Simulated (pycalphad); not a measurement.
Computed with pycalphad from the COST 507 light-alloy database (1999), at 1 atm. These are 1990s assessments: newer ones move some temperatures and phases. Diffusion is slow at the low end, where real alloys seldom reach equilibrium.

Question: How does the equilibrium phase assembly of Al-0.6444Mg-5.897Cu (wt.%) change on cooling from 1100 K to 350 K?

Answer: 
| T (K) | phases above | phases below |
|---|---|---|
| 914.6 | LIQUID | FCC_A1 + LIQUID |
| 809.6 | FCC_A1 + LIQUID | ALCU_THETA + FCC_A1 + LIQUID |
| 809.5 | ALCU_THETA + FCC_A1 + LIQUID | ALCU_THETA + FCC_A1 |
| 597.9 | ALCU_THETA + FCC_A1 | ALCU_THETA + FCC_A1 + SPHASE |
Changes were sought between steps of 25 K, so a narrower field can be missed.

Database names, with the compositions (at.%) that they take in these runs: ALCU_THETA: Al 67 Cu 32; SPHASE: Al 50 Mg 25 Cu 25. FCC_A1 is fcc.
